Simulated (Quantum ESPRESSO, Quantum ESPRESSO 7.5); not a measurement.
# 1T-SnTe2, 1 layer, stepped through biaxial strain

What law, if any, do the results for 1T-SnTe2, 1 layer follow against biaxial strain?

Calculated with Quantum ESPRESSO 7.5; plane-wave DFT, PBE, GBRV ultrasoft pseudopotentials.

### 1. The starting structure

The cell holds 3 atoms: 2 Te and 1 Sn. Cell: a = 3.785 Å, b = 3.785 Å, c = 18.002 Å, α = 90.0°, β = 90.0°, γ = 120.0°. It derives from SnTe2. Vacuum lies along c.

Coordinates:

```cif
data_structure
_symmetry_space_group_name_H-M 'P 1'
_symmetry_Int_Tables_number 1
_cell_length_a 3.7846
_cell_length_b 3.7846
_cell_length_c 18.0023
_cell_angle_alpha 90.000
_cell_angle_beta 90.000
_cell_angle_gamma 120.000
_cell_volume 223.30
loop_
_atom_site_label
_atom_site_type_symbol
_atom_site_fract_x
_atom_site_fract_y
_atom_site_fract_z
_atom_site_occupancy
Te1 Te 0.66667 0.33333 0.41661 1
Sn2 Sn 0.00000 0.00000 0.50000 1
Te3 Te 0.33333 0.66667 0.58339 1
```

Set-up: Cell and atoms are first relaxed; each strained cell is then held and the atoms relax in it. A periodic run with 15 Å of vacuum in the starting cell gives the vacuum levels, and bands follow along a path.

Members -2, -1, 0, 1 and 2 took the same steps and show in the table alone.

### 2. Relaxing cell and ions of the reference

What the set-up leaves free in this member is relaxed.

Contents of ref.relax.in:

```
&control
  prefix = 'ref.relax'
  outdir = './out'
  pseudo_dir = './pseudo'
  nstep = 80
  forc_conv_thr = 0.0004
  calculation = 'vc-relax'
  etot_conv_thr = 1e-06
/
&system
  ibrav = 0
  nat = 3
  ntyp = 2
  ecutwfc = 50
  ecutrho = 250
  occupations = 'smearing'
  smearing = 'fd'
  degauss = 0.004
/
&electrons
  conv_thr = 1e-09
  mixing_beta = 0.4
  electron_maxstep = 120
  mixing_mode = 'plain'
/
&ions
/
&cell
  cell_dofree = '2Dxy'
  press_conv_thr = 0.3
/
ATOMIC_SPECIES
  Te  127.6000  te_pbe_v1.uspp.F.UPF
  Sn  118.7100  sn_pbe_v1.4.uspp.F.UPF
CELL_PARAMETERS angstrom
  3.78455300000000 0.00000000000000 0.00000000000000
  -1.89227650000000 3.27751903996861 0.00000000000000
  0.00000000000000 0.00000000000000 18.00234610267615
ATOMIC_POSITIONS crystal
  Te  0.666666666700 0.333333333300 0.416612365812
  Sn  0.000000000000 0.000000000000 0.500000000000
  Te  0.333333333300 0.666666666700 0.583387634188
K_POINTS automatic
  12 12 1 0 0 0
```

Started as:

```
$ OMP_NUM_THREADS=1 mpirun -n 4 pw.x -nk 4 -in ref.relax.in > ref.relax.out
```

The log of the run:

```text
Program PWSCF v.7.5 starts
[citation notice left out]

     Parallel version (MPI & OpenMP), running on       4 processor cores
     Number of MPI processes:                 4
     Threads/MPI process:                     1

     MPI processes distributed on     1 nodes
[...]
Current dimensions of program PWSCF are:
     Max number of different atomic species (ntypx) = 10
     Max number of k-points (npk) =  40000
     Max angular momentum in pseudopotentials (lmaxx) =  4
     Message from routine setup:
     using ibrav=0 with symmetry is DISCOURAGED, use correct ibrav instead

     K-points division:     npool     =       4
     Subspace diagonalization in iterative solution of the eigenvalue problem:
     a serial algorithm will be used

     G-vector sticks info
     --------------------
     sticks:   dense  smooth     PW     G-vecs:    dense   smooth      PW
     Sum         871     703    199               100317    71883   11369

     Using Slab Decomposition

     bravais-lattice index     =            0
     lattice parameter (alat)  =       7.1518  a.u.
     unit-cell volume          =    1506.9038 (a.u.)^3
     number of atoms/cell      =            3
     number of atomic types    =            2
     number of electrons       =        26.00
     number of Kohn-Sham states=           17
     kinetic-energy cutoff     =      50.0000  Ry
     charge density cutoff     =     250.0000  Ry
     scf convergence threshold =      1.0E-09
     mixing beta               =       0.4000
     number of iterations used =            8  plain     mixing
     energy convergence thresh.=      1.0E-06
     force convergence thresh. =      4.0E-04
     press convergence thresh. =      3.0E-01
     Exchange-correlation=  SLA  PW   PBX  PBC
                           (   1   4   3   4   0   0   0)
     nstep                     =           80

     celldm(1)=   7.151769  celldm(2)=   0.000000  celldm(3)=   0.000000
     celldm(4)=   0.000000  celldm(5)=   0.000000  celldm(6)=   0.000000

     crystal axes: (cart. coord. in units of alat)
               a(1) = (   1.000000   0.000000   0.000000 )
               a(2) = (  -0.500000   0.866025   0.000000 )
               a(3) = (   0.000000   0.000000   4.756796 )

     reciprocal axes: (cart. coord. in units 2 pi/alat)
               b(1) = (  1.000000  0.577350 -0.000000 )
               b(2) = (  0.000000  1.154701  0.000000 )
               b(3) = (  0.000000 -0.000000  0.210226 )

     PseudoPot. # 1 for Te read from file:
     ./pseudo/te_pbe_v1.uspp.F.UPF
     Pseudo is Ultrasoft + core correction, Zval =  6.0
     Generated by new atomic code, or converted to UPF format
     Using radial grid of  891 points,  5 beta functions with:
                l(1) =   0
                l(2) =   0
                l(3) =   1
                l(4) =   1
                l(5) =   2
     Q(r) pseudized with  6 coefficients,  rinner =    1.800   1.800   1.800
                                                       1.800   1.800

     PseudoPot. # 2 for Sn read from file:
     ./pseudo/sn_pbe_v1.4.uspp.F.UPF
     Pseudo is Ultrasoft + core correction, Zval = 14.0
     Generated by new atomic code, or converted to UPF format
     Using radial grid of  891 points,  6 beta functions with:
                l(1) =   0
                l(2) =   0
                l(3) =   1
                l(4) =   1
                l(5) =   2
                l(6) =   2
     Q(r) pseudized with  8 coefficients,  rinner =    1.350   1.350   1.350
                                                       1.350   1.350

     atomic species   valence    mass     pseudopotential
     Te                6.00   127.60000     Te( 1.00)
     Sn               14.00   118.71000     Sn( 1.00)

     12 Sym. Ops., with inversion, found

   Cartesian axes

     site n.     atom                  positions (alat units)
         1        Te     tau(   1) = (   0.5000000   0.2886751   1.9817400  )
         2        Sn     tau(   2) = (   0.0000000   0.0000000   2.3783979  )
         3        Te     tau(   3) = (  -0.0000000   0.5773503   2.7750559  )

     number of k points=    19  Fermi-Dirac smearing, width (Ry)=  0.0040
                       cart. coord. in units 2pi/alat
        k(    1) = (   0.0000000   0.0000000   0.0000000), wk =   0.0138889
        k(    2) = (   0.0000000   0.0962250   0.0000000), wk =   0.0833333
        k(    3) = (   0.0000000   0.1924501   0.0000000), wk =   0.0833333
        k(    4) = (   0.0000000   0.2886751   0.0000000), wk =   0.0833333
        k(    5) = (   0.0000000   0.3849002   0.0000000), wk =   0.0833333
        k(    6) = (   0.0000000   0.4811252   0.0000000), wk =   0.0833333
        k(    7) = (   0.0000000  -0.5773503   0.0000000), wk =   0.0416667
        k(    8) = (   0.0833333   0.1443376   0.0000000), wk =   0.0833333
        k(    9) = (   0.0833333   0.2405626   0.0000000), wk =   0.1666667
        k(   10) = (   0.0833333   0.3367877   0.0000000), wk =   0.1666667
[...]
k(   19) = (   0.3333333   0.5773503   0.0000000), wk =   0.0277778

     Dense  grid:   100317 G-vectors     FFT dimensions: (  36,  36, 180)

     Smooth grid:    71883 G-vectors     FFT dimensions: (  36,  36, 160)

     Estimated max dynamical RAM per process >     163.19 MB

     Estimated total dynamical RAM >     579.28 MB

     Initial potential from superposition of free atoms

     starting charge      24.9995, renormalised to      26.0000

     negative rho (up, down):  1.825E-04 0.000E+00
     Starting wfcs are   17 randomized atomic wfcs

     total cpu time spent up to now is        1.5 secs

     per-process dynamical memory:    76.3 Mb

     Self-consistent Calculation

     iteration #  1     ecut=    50.00 Ry     beta= 0.40
     Davidson diagonalization with overlap
     ethr =  1.00E-02,  avg # of iterations =  4.8

     negative rho (up, down):  9.549E-05 0.000E+00

     total cpu time spent up to now is        3.4 secs

     total energy              =    -212.01838268 Ry
     estimated scf accuracy    <       0.42065888 Ry

     iteration #  2     ecut=    50.00 Ry     beta= 0.40
[...]
negative rho (up, down):  1.351E-04 0.000E+00

[...]
total energy              =    -212.07836469 Ry
     estimated scf accuracy    <       0.04955500 Ry

     iteration #  3     ecut=    50.00 Ry     beta= 0.40
[...]
negative rho (up, down):  1.615E-04 0.000E+00

[...]
total energy              =    -212.09140314 Ry
[...]
new conv_thr            =       0.0000000010 Ry

     new unit-cell volume =   1622.41763 a.u.^3 (   240.41749 Ang^3 )
     density =      2.58256 g/cm^3

CELL_PARAMETERS (angstrom)
   3.926929994   0.000000000   0.000000000
  -1.963464997   3.400821134   0.000000000
   0.000000000   0.000000000  18.002346103

ATOMIC_POSITIONS (crystal)
Te               0.6666666667        0.3333333333        0.4041951017
Sn               0.0000000000        0.0000000000        0.5000000000
Te               0.3333333333        0.6666666667        0.5958048983

[...]
NEW-OLD atomic charge density approx. for the potential
     New effective cutoffs (rho, wfc):  249.32   49.94

     negative rho (up, down):  3.056E-04 0.000E+00

     total cpu time spent up to now is       44.3 secs

     per-process dynamical memory:    81.8 Mb

     Self-consistent Calculation

     iteration #  1     ecut=    50.00 Ry     beta= 0.40
     Davidson diagonalization with overlap
     c_bands:  1 eigenvalues not converged
     c_bands:  1 eigenvalues not converged
     ethr =  1.00E-06,  avg # of iterations = 14.3

     negative rho (up, down):  2.717E-04 0.000E+00

     total cpu time spent up to now is       48.8 secs

     total energy              =    -212.23703719 Ry
     estimated scf accuracy    <       0.00095388 Ry

[...]
iteration #  8     ecut=    50.00 Ry     beta= 0.40
[...]
negative rho (up, down):  2.489E-04 0.000E+00

[...]
End of self-consistent calculation

[...]
the Fermi energy is    -0.1459 ev

!    total energy              =    -212.23706134 Ry
     estimated scf accuracy    <          8.9E-10 Ry
     smearing contrib. (-TS)   =      -0.00079988 Ry
     internal energy E=F+TS    =    -212.23626146 Ry

     The total energy is F=E-TS. E is the sum of the following terms:
     one-electron contribution =    -629.85344408 Ry
     hartree contribution      =     322.46551795 Ry
     xc contribution           =     -72.05067077 Ry
     ewald contribution        =     167.20233544 Ry

     convergence has been achieved in   8 iterations

     negative rho (up, down):  2.489E-04 0.000E+00

     Forces acting on atoms (cartesian axes, Ry/au):

     atom    1 type  1   force =     0.00000000    0.00000000   -0.04506138
     atom    2 type  2   force =     0.00000000    0.00000000    0.00000000
     atom    3 type  1   force =     0.00000000    0.00000000    0.04506138

     Total force =     0.063726     Total SCF correction =     0.000051

     Computing stress (Cartesian axis) and pressure

     negative rho (up, down):  2.489E-04 0.000E+00
          total   stress  (Ry/bohr**3)                   (kbar)     P=       26.95
   0.00019327   0.00000000   0.00000000           28.43        0.00        0.00
   0.00000000   0.00019327   0.00000000            0.00       28.43        0.00
   0.00000000   0.00000000   0.00016315            0.00        0.00       24.00

     Energy error            =      5.3E-02 Ry
     Gradient error          =      4.5E-02 Ry/Bohr
     Cell gradient error     =      2.8E+01 kbar

     number of scf cycles    =   3
     number of bfgs steps    =   2

     enthalpy           old  =    -212.1840939519 Ry
     enthalpy           new  =    -212.2370613432 Ry

     CASE: enthalpy          _new < enthalpy          _old

     new trust radius        =       0.1540629901 bohr
     new conv_thr            =       0.0000000010 Ry

     new unit-cell volume =   1671.38820 a.u.^3 (   247.67418 Ang^3 )
     density =      2.50689 g/cm^3

CELL_PARAMETERS (angstrom)
   3.985754043   0.000000000   0.000000000
  -1.992877022   3.451764255   0.000000000
   0.000000000   0.000000000  18.002346103

ATOMIC_POSITIONS (crystal)
Te               0.6666666667        0.3333333333        0.3996664351
Sn               0.0000000000        0.0000000000        0.5000000000
Te               0.3333333333        0.6666666667        0.6003335649

[...]
NEW-OLD atomic charge density approx. for the potential
     New effective cutoffs (rho, wfc):  249.24   49.92

     negative rho (up, down):  2.776E-04 0.000E+00

     total cpu time spent up to now is       62.6 secs

     per-process dynamical memory:    81.8 Mb

[...]
!    total energy              =    -212.25166002 Ry
[...]
Total force =     0.011984     Total SCF correction =     0.000013
[...]
number of bfgs steps    =   3
[...]
new trust radius        =       0.0580219837 bohr
[...]
!    total energy              =    -212.25348072 Ry
[...]
Total force =     0.004467     Total SCF correction =     0.000018
[...]
number of bfgs steps    =   4
[...]
new trust radius        =       0.0279447223 bohr
[...]
!    total energy              =    -212.25380675 Ry
[...]
Total force =     0.008946     Total SCF correction =     0.000006
[...]
number of bfgs steps    =   5
[...]
new trust radius        =       0.0371034668 bohr
[...]
!    total energy              =    -212.25418343 Ry
[...]
Total force =     0.011612     Total SCF correction =     0.000008
[...]
number of bfgs steps    =   6
[...]
new trust radius        =       0.0408138134 bohr
[...]
!    total energy              =    -212.25462268 Ry
[...]
Total force =     0.011843     Total SCF correction =     0.000015
[...]
number of bfgs steps    =   7
[...]
new trust radius        =       0.0612207202 bohr
[...]
!    total energy              =    -212.25522439 Ry
[...]
Total force =     0.008612     Total SCF correction =     0.000020
[...]
number of bfgs steps    =   8
[...]
new trust radius        =       0.0414423778 bohr
[...]
!    total energy              =    -212.25548722 Ry
[...]
Total force =     0.002896     Total SCF correction =     0.000002
[...]
number of bfgs steps    =   9
[...]
new trust radius        =       0.0093027581 bohr
[...]
!    total energy              =    -212.25552003 Ry
[...]
Total force =     0.000738     Total SCF correction =     0.000003
[...]
number of bfgs steps    =  10
[...]
new trust radius        =       0.0074162121 bohr
[...]
Self-consistent Calculation

     iteration #  1     ecut=    50.00 Ry     beta= 0.40
     Davidson diagonalization with overlap
     ethr =  1.00E-06,  avg # of iterations =  3.0

     Threshold (ethr) on eigenvalues was too large:
     Diagonalizing with lowered threshold

     Davidson diagonalization with overlap
     ethr =  7.24E-10,  avg # of iterations =  6.1

     negative rho (up, down):  2.199E-04 0.000E+00

     total cpu time spent up to now is      205.3 secs

     total energy              =    -212.25552549 Ry
     estimated scf accuracy    <       0.00000019 Ry

[...]
iteration #  6     ecut=    50.00 Ry     beta= 0.40
[...]
negative rho (up, down):  2.205E-04 0.000E+00

[...]
End of self-consistent calculation

          k = 0.0000 0.0000 0.0000 (  8861 PWs)   bands (ev):

   -22.2824 -22.2824 -22.2569 -22.2552 -22.2552 -12.9303 -11.6557  -6.6172
    -2.3559  -1.2565  -1.2565  -0.7946  -0.7946   0.1142   1.8727   2.5084
     2.5084

          k =-0.0000 0.0886 0.0000 (  8920 PWs)   bands (ev):

   -22.2835 -22.28
[key lines of the parts left out:]
total energy              =    -212.25552554 Ry
the Fermi energy is    -0.7976 ev
convergence has been achieved in   7 iterations
```

Elapsed: 4.4 min, on 4 MPI ranks of Arm Neoverse V1, shared host; peak memory 0.7 GiB.

Step by step:

| step | energy less that of the first step (eV) | largest force (eV/Å) | volume (Å³) |
| --- | --- | --- | --- |
| 1 | 0.0000 | 5.1719 | 223.30 |
| 2 | -1.2577 | 2.9781 | 231.24 |
| 3 | -1.9784 | 1.1586 | 240.42 |
| 4 | -2.1770 | 0.2179 | 247.67 |
| 5 | -2.2018 | 0.0812 | 251.20 |
| 6 | -2.2062 | 0.1626 | 252.91 |
| 7 | -2.2113 | 0.2111 | 255.19 |
| 8 | -2.2173 | 0.2153 | 257.70 |
| 9 | -2.2255 | 0.1566 | 261.50 |
| 10 | -2.2291 | 0.0527 | 263.93 |
| 11 | -2.2295 | 0.0134 | 263.64 |
| 12 | -2.2296 | 0.0008 | 263.18 |
| 13 | -2.2296 | 0.0002 | 263.10 |
| 14 | -2.2884 | 0.0001 | 263.10 |

| cell as run | before | after | change |
| --- | --- | --- | --- |
| a (Å) | 3.785 | 4.108 | +8.5 % |
| b (Å) | 3.785 | 4.108 | +8.5 % |

The atoms that moved most (Å, along periodic axes as changes of fractional coordinates times the final cell, across vacuum about the mean position):

| atom | dx | dy | dz | length |
| --- | --- | --- | --- | --- |
| Te1 | 0.000 | 0.000 | -0.290 | 0.290 |
| Te3 | 0.000 | 0.000 | 0.290 | 0.290 |

Final coordinates:

```xyz
3
Lattice="4.1080 0.0000 0.0000 -2.0540 3.5576 0.0000 0.0000 0.0000 18.0023" Properties=species:S:1:pos:R:3
Te    2.0540    1.1859    7.2097
Sn    0.0000    0.0000    9.0012
Te    0.0000    2.3718   10.7926
```

 The last row is no step: it is a fresh SCF in the final cell with a new plane-wave basis, -59 meV from the row before.

Numbers from this step:

| Item | Value |
| --- | --- |
| free energy | -2887.9424 eV |
| energy at zero smearing | -2887.9355 eV |
| Fermi energy | -0.7833 eV |

[end of part 1 of 6]

[Logs are printed without paths, hosts, clocks, repeated set-up lines and the standing remarks that a program may print on its own settings, such as how far it seeks lower states.]

[Hosts, paths, dates, database ids (printed as entryN), source tags and the programs' standing remarks are cut or masked in the printed files.]

[Maps of the electrostatic potential energy from the unnamed code leave out the sawtooth potential of an applied field or a dipole correction, so their vacuum need not be flat; planar profiles and work functions include it.]
